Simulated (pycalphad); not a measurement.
An equivalent pycalphad script:

```python
from pycalphad import Database, equilibrium, calculate, variables as v
import numpy as np
db = Database('COST507.tdb')
comps = ['Y', 'CU', 'VA']
phases = ['BCC_A2', 'CU2Y_H', 'CU2Y_R', 'CU4Y', 'CU6Y', 'CU7Y2', 'CUY', 'FCC_A1', 'HCP_A3', 'LIQUID']
eq = equilibrium(db, comps, phases, {v.X('CU'): 0.122, v.T: np.arange(1950, 499, -50), v.P: 101325, v.N: 1}, output=['HM', 'SM'])
```

CALPHAD calculation (pycalphad, COST 507 light-alloy database (1999)), 1 atm. The data set is of 1999 and partly superseded. Amounts are mole fractions of atoms. Diffusion is slow at the low end, where real alloys seldom reach equilibrium.

Results at three of the temperatures:

```
T = 1250.00 K, P = 101325 Pa, N = 1 mol of atoms
G = -82696 J/mol, H = 26732 J/mol, S = 87.54 J/(mol K)  (SER reference)
chemical potentials (J/mol): Y -79187, Cu -107953
phase             fraction       x(Y)      x(Cu)
HCP_A3              0.6172     1.0000   8.44e-07
LIQUID              0.3828     0.6813     0.3187
```

```
T = 900.00 K, P = 101325 Pa, N = 1 mol of atoms
G = -54485 J/mol, H = 11609 J/mol, S = 73.44 J/(mol K)  (SER reference)
chemical potentials (J/mol): Y -50820, Cu -80860
phase             fraction       x(Y)      x(Cu)
HCP_A3              0.7560     1.0000   2.52e-07
CUY                 0.2440     0.5000     0.5000
```

```
T = 650.00 K, P = 101325 Pa, N = 1 mol of atoms
G = -37273 J/mol, H = 4217 J/mol, S = 63.83 J/(mol K)  (SER reference)
chemical potentials (J/mol): Y -33085, Cu -67413
phase             fraction       x(Y)      x(Cu)
HCP_A3              0.7560     1.0000   2.47e-08
CUY                 0.2440     0.5000     0.5000
```

Changes of the phase set, refined by bisection:

```
T (K)      phases above     phases below
------  ---------------  ---------------
1650.4           LIQUID  HCP_A3 + LIQUID
1070.0  HCP_A3 + LIQUID     CUY + HCP_A3
```

Database names, with the compositions (at.%) that they take in these runs: CUY: Y 50 Cu 50. HCP_A3 is hcp.
